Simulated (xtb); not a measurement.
C₃H₄O₂, SMILES O=C/C=C\O. All values are semi-empirical tight-binding results from xtb (GFN2-xTB unless named), good for trends rather than for accurate numbers. The structure is a stationary point at GFN2-xTB. The values are those of a single conformer.

```
Quantity                                         Value
---------------------------------------  -------------
point group as xtb finds it                         Cs
orbital gap                                    3.06 eV
dipole moment                                   2.53 D
zero-point energy                        40.4 kcal/mol
G − E(el) at 298.15 K (modified RRHO)    23.1 kcal/mol
static polarisability (D4 model)            45.9 bohr³
solvation energy, GFN2-xTB/ALPB(water)   -3.8 kcal/mol
solvation energy, GFN2-xTB/ALPB(ch2cl2)  -4.7 kcal/mol
```

### Question
Give the IR lines (harmonic; lines under 4 % of the strongest left out, lines within 3 cm⁻¹ merged). (An estimate is asked for; the answer gives what the named calculation found.)

### Answer
ν (cm⁻¹): 832 (m), 910 (w), 971 (w), 1034 (w), 1199 (m), 1359 (w), 1396 (w), 1566 (vs), 1684 (s), 2826 (m), 2853 (m) (against the strongest line: vs over 80 %, s over 45 %, m over 15 %, w over 4 %, vw less)
